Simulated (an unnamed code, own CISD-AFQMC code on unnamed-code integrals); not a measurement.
H3AlB, SMILES `[BH-][AlH2]` (near-degenerate triplet) (charge -1, multiplicity 3). This triplet lies within 0.05 eV of the relaxed singlet at the level frozen-core CCSD(T)/aug-cc-pVTZ // PBE0-D3(BJ)/def2-TZVPD (unnamed code).

Z-matrix (Å, degrees):
```
Al
H 1 1.6309
H 1 1.6396 2 107.47
B 1 2.0021 2 124.21 3 179.96
H 4 1.2031 1 156.82 2 179.91
```
Charge -1, spin multiplicity 3.

Frozen-core correlation energies in aug-cc-pVDZ at a geometry from PBE0-D3(BJ)/def2-TZVPD, on an HF energy of -268.26522 Ha (<S^2> = 2.02). Wave-function levels are from the unnamed code, the walk from an own CISD-AFQMC code on the unnamed code integrals (time step 0.005/Ha, trial state from CCSD amplitudes, largest double 0.04).

| level | correlation energy (mHa) |
|---|---|
| MP2 | -152.0 |
| CCSD | -189.8 |
| CCSD(T) | -195.6 |

Problem. What correlation energy does phaseless AFQMC give, and where does it lie among these levels?

Solution. -196.8 ± 0.2 mHa (one standard error). AFQMC minus each level: MP2 -44.8 mHa, CCSD -7.0 mHa, CCSD(T) -1.2 mHa.
